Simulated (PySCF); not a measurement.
Gas-phase reaction: 2 SiCl + 2 O + Cl2 ⇌ 2 SiOCl2

Computed with PySCF and rigid-rotor harmonic-oscillator thermochemistry at 1 bar. † marks an energy on the PBE0/def2-TZVP geometry and frequencies; other levels use their own. MP2 freezes the core. 6-31G* has spherical d functions here. Open shells (unrestricted): SiCl (multiplicity 2), O (multiplicity 3); the rest are closed-shell singlets. Spin-orbit splitting is ignored; it lowers the true energy and changes the entropy of SiCl, O. SiOCl2: computed as isolated molecules; such fragments, hydroxides, amides, oligomers or adducts are transient or little studied in the gas. MP2 isn't extrapolated to the basis-set limit.

| level | ΔH°(298 K), kJ |
|---|---|
| HF/6-31G* | -1056 |
| HF/def2-TZVP† | -1137 |
| M06-2X/def2-TZVP† | … |
| MP2/def2-TZVPP† | … |
| PBE/def2-TZVP† | … |
| PBE0/def2-QZVP† | … |
| PBE0/def2-TZVP | -1652 |
| ωB97X-V/def2-TZVP† | -1698 |

Fill in the missing entries.


- M06-2X/def2-TZVP†, ΔH°(298 K), kJ: -1683
- MP2/def2-TZVPP†, ΔH°(298 K), kJ: -1803
- PBE/def2-TZVP†, ΔH°(298 K), kJ: -1721
- PBE0/def2-QZVP†, ΔH°(298 K), kJ: -1656
